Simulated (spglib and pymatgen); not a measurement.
Nb4CrSi3: one structure

Space group I4/mcm (No. 140); a = b = 9.946 Å, c = 4.950 Å, α = β = γ = 90.00°

```
atom  site  symmetry       x       y       z
----  ----  --------  ------  ------  ------
Nb     16k       m..  0.0805  0.2207  0.0000
Cr      4b      -42m  0.0000  0.5000  0.2500
Si      8h      m.2m  0.3460  0.1540  0.0000
Si      4a       422  0.0000  0.0000  0.2500
```

### Question
Compute the powder pattern for Cu Kα radiation (λ = 1.54184 Å).

### Answer
Simulated powder pattern, Cu Kα, λ = 1.54184 Å (kinematic, ideal powder, no thermal factors, no anomalous dispersion; the 30 strongest lines at most, above 1 %, up to 2θ = 90°):

| 2θ (°) | d (Å) | I/Imax (%) | hkl |
|---|---|---|---|
| 25.33 | 3.516 | 13 | (220) |
| 26.95 | 3.308 | 31 | (211) |
| 28.38 | 3.145 | 13 | (310) |
| 36.13 | 2.486 | 5.2 | (400) |
| 36.30 | 2.475 | 34 | (002) |
| 37.32 | 2.410 | 96 | (321) |
| 38.56 | 2.335 | 4.2 | (112) |
| 40.57 | 2.224 | 49 | (420) |
| 40.72 | 2.216 | 25 | (202) |
| 41.65 | 2.168 | 100 | (411) |
| 44.78 | 2.024 | 41 | (222) |
| 52.91 | 1.730 | 8.7 | (521) |
| 55.55 | 1.654 | 4.7 | (422) |
| 58.71 | 1.573 | 9.6 | (620) |
| 60.43 | 1.532 | 7.1 | (512) |
| 62.69 | 1.482 | 8.2 | (541) |
| 65.08 | 1.433 | 5.4 | (442) |
| 65.75 | 1.420 | 12 | (631) |
| 65.97 | 1.416 | 17 | (323) |
| 66.47 | 1.407 | 17 | (710)+(550) |
| 66.58 | 1.404 | 4.9 | (532) |
| 68.08 | 1.377 | 15 | (602) |
| 68.95 | 1.362 | 22 | (413) |
| 77.06 | 1.238 | 7.7 | (004) |
| 78.16 | 1.223 | 15 | (712)+(552) |
| 79.57 | 1.205 | 10 | (642) |
| 82.25 | 1.172 | 4.2 | (660) |
| 83.74 | 1.155 | 4.3 | (732) |
| 85.74 | 1.133 | 17 | (831) |
| 88.70 | 1.103 | 5.5 | (633) |

Structure: Materials Project mp-1189988, relaxed with DFT. Worked out with spglib and pymatgen to 0.01 Å.
